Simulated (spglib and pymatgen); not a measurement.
Space group P-3m1 (No. 164); a = b = 6.007 Å, c = 7.794 Å, α = β = 90.00°, γ = 120.00°

```tsv
atom	site	symmetry	x	y	z
K	2d	3m.	0.6667	0.3333	0.3087
K	1a	-3m.	0.0000	0.0000	0.0000
Yb	1b	-3m.	0.0000	0.0000	0.5000
V	2d	3m.	0.3333	0.6667	0.2438
O	2d	3m.	0.3333	0.6667	0.0227
O	6i	.m.	0.1754	0.3508	0.3205
```

### Question
Decompose the zone-centre vibrations into irreducible representations and say which are IR or Raman active.

### Answer
Point group -3m, 14 atoms in the primitive cell, 42 modes. Γ = 5A1g + A2g + 6Eg + A1u + 7A2u + 8Eu. Acoustic: A2u + Eu. IR active: 6A2u + 7Eu. Raman active: 5A1g + 6Eg. Silent: A2g + A1u. (Labels as in phonopy's character tables, standard setting.)

The structure is the DFT-relaxed one (GGA, GGA+U or r2SCAN) of Materials Project entry mp-1104501. (spglib and pymatgen; tolerance 0.01 Å.)
